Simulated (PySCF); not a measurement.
Gas-phase reaction: InCl + F ⇌ InF + Cl

Computed with PySCF and rigid-rotor harmonic-oscillator thermochemistry at 1 bar. † marks an energy on the PBE0/def2-TZVP geometry and frequencies; other levels use their own. MP2 freezes the core. Open shells (unrestricted): F (multiplicity 2), Cl (multiplicity 2); the rest are closed-shell singlets. Spin-orbit splitting is ignored; it lowers the true energy and changes the entropy of F, Cl. In: scalar-relativistic def2 core potential, no spin-orbit coupling. MP2 isn't extrapolated to the basis-set limit.

MP2/def2-SVP† gives ΔH°(298 K) = -101 kJ.

### Question
What do r2SCAN/def2-TZVP†, LDA/def2-TZVP†, PBE/def2-SVP give?

### Answer
r2SCAN/def2-TZVP†: -88 kJ; LDA/def2-TZVP†: -127 kJ; PBE/def2-SVP: -97 kJ. For scale, ΔH°(298 K) is -101 kJ at this level, -88 kJ at ωB97M-V/def2-TZVP†, and runs from -141 to -23 kJ over the 18 levels computed.
